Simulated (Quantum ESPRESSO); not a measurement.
Quadrupole interaction in NaTaSO₂ (changed cell)

```xyz
5
Lattice="3.9416 0.0000 0.0000 0.0000 4.9960 0.0000 0.0000 0.0000 3.9416" Properties=species:S:1:pos:R:3 pbc="T T T"
Na     0.0000     0.0000     0.0000
Ta     1.9708     2.4980     1.9708
S      1.9708     0.0000     1.9708
O      0.0000     2.4980     1.9708
O      1.9708     2.4980     0.0000
```
The cell was made here from a computed Materials Project entry: one of 3 O replaced by S, cell and atoms relaxed (PBE without dispersion, pw.x of a modified build of Quantum ESPRESSO, symmetry kept). The parent is NaTaO3 in Pm-3m; whether this form has been observed was not checked. The swapped cell is a model, not a known phase. Stability against distortions was not tested. The run has no spin polarisation.

Convention: |Vzz| is the largest principal value, η_Q = (Vxx − Vyy)/Vzz, |C_Q| = |eQVzz/h|. Cores are frozen. Against all-electron runs on small test molecules, this scheme's |Vzz| missed by −3 % on S, −2 to +6 % on O. Na, Ta had no test against all-electron runs. Spin–orbit coupling is left out, a limit on Ta.

Quadrupole moments taken as inputs (sizes, barn, from the tables of PySCF and pymatgen): ²³Na 0.104, ¹⁸¹Ta 3.17, ³³S 0.0678, ¹⁷O 0.0256.

Q: What do the calculations give at each independent site (field gradients by the PAW reconstruction of the field gradient on a scalar-relativistic PBE ground state (Quantum ESPRESSO, JTH datasets), 30 Ha, k-mesh 6×6×6 through Γ)?

A: 
```json
[
 {"site": "Na (atom 1)", "site symmetry": "4/mmm", "Vzz (a.u.)": "0.143", "η_Q": "0.00", "∣C_Q∣ (MHz)": "3.51 (²³Na)"},
 {"site": "Ta (atom 2)", "site symmetry": "4/mmm", "Vzz (a.u.)": "5.576", "η_Q": "0.00", "∣C_Q∣ (MHz)": "4150 (¹⁸¹Ta)"},
 {"site": "S (atom 3)", "site symmetry": "4/mmm", "Vzz (a.u.)": "0.745", "η_Q": "0.00", "∣C_Q∣ (MHz)": "11.9 (³³S)"},
 {"site": "O (atoms 4, 5)", "site symmetry": "mmm", "Vzz (a.u.)": "-0.315", "η_Q": "0.75", "∣C_Q∣ (MHz)": "1.89 (¹⁷O)"}
]
```
